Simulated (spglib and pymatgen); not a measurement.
TaCl$_{4}$F in I-4

Space group I-4 (No. 82); a = b = 12.8037 Å, c = 8.2086 Å, α = β = γ = 90.00°

| atom | site | symmetry | x | y | z |
|---|---|---|---|---|---|
| Ta | 8g | 1 | 0.2237 | 0.4547 | 0.2227 |
| Cl | 8g | 1 | 0.2744 | 0.0384 | 0.0037 |
| Cl | 8g | 1 | 0.3062 | 0.2993 | 0.2054 |
| Cl | 8g | 1 | 0.0617 | 0.1372 | 0.3100 |
| Cl | 8g | 1 | 0.5391 | 0.1725 | 0.0468 |
| F | 8g | 1 | 0.0820 | 0.3767 | 0.2551 |

Problem. Expand the sites to the full conventional cell.

Solution. 48 atoms, in fractional coordinates:

```tsv
atom	x	y	z
Ta	0.0453	0.7237	0.2773
Ta	0.2237	0.4547	0.2227
Ta	0.2763	0.0453	0.7227
Ta	0.4547	0.7763	0.7773
Ta	0.5453	0.2237	0.7773
Ta	0.7237	0.9547	0.7227
Ta	0.7763	0.5453	0.2227
Ta	0.9547	0.2763	0.2773
Cl	0.0384	0.7256	0.9963
Cl	0.2256	0.4616	0.5037
Cl	0.2744	0.0384	0.0037
Cl	0.4616	0.7744	0.4963
Cl	0.5384	0.2256	0.4963
Cl	0.7256	0.9616	0.0037
Cl	0.7744	0.5384	0.5037
Cl	0.9616	0.2744	0.9963
Cl	0.1938	0.2007	0.7054
Cl	0.2007	0.8062	0.2946
Cl	0.2993	0.6938	0.7946
Cl	0.3062	0.2993	0.2054
Cl	0.6938	0.7007	0.2054
Cl	0.7007	0.3062	0.7946
Cl	0.7993	0.1938	0.2946
Cl	0.8062	0.7993	0.7054
Cl	0.0617	0.1372	0.3100
Cl	0.1372	0.9383	0.6900
Cl	0.3628	0.5617	0.1900
Cl	0.4383	0.3628	0.8100
Cl	0.5617	0.6372	0.8100
Cl	0.6372	0.4383	0.1900
Cl	0.8628	0.0617	0.6900
Cl	0.9383	0.8628	0.3100
Cl	0.0391	0.6725	0.5468
Cl	0.1725	0.4609	0.9532
Cl	0.3275	0.0391	0.4532
Cl	0.4609	0.8275	0.0468
Cl	0.5391	0.1725	0.0468
Cl	0.6725	0.9609	0.4532
Cl	0.8275	0.5391	0.9532
Cl	0.9609	0.3275	0.5468
F	0.0820	0.3767	0.2551
F	0.1233	0.5820	0.2449
F	0.3767	0.9180	0.7449
F	0.4180	0.1233	0.7551
F	0.5820	0.8767	0.7551
F	0.6233	0.0820	0.7449
F	0.8767	0.4180	0.2449
F	0.9180	0.6233	0.2551
```

Structure: Materials Project mp-27854, relaxed with DFT. By spglib and pymatgen, symprec 0.01 Å.
